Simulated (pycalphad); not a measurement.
All values are pycalphad results on the COST 507 light-alloy database (1999) (1 atm), not direct measurements. These are 1990s assessments: newer ones move some temperatures and phases. Phase fractions are per mole of atoms.

**Question.** Give the equilibrium state of Sn-2.178Al (wt.%) at 440 K.

**Answer.** bct (Sn), fraction 0.915, with 0.10 Al wt.%; fcc, fraction 0.085, with >99.99 Al wt.%.

**Question.** Give the equilibrium state of Sn-2.178Al (wt.%) at 640 K.

**Answer.** liquid, fraction 0.997, with 2.1 Al wt.%; fcc, fraction 0.003, with 99.84 Al wt.%.
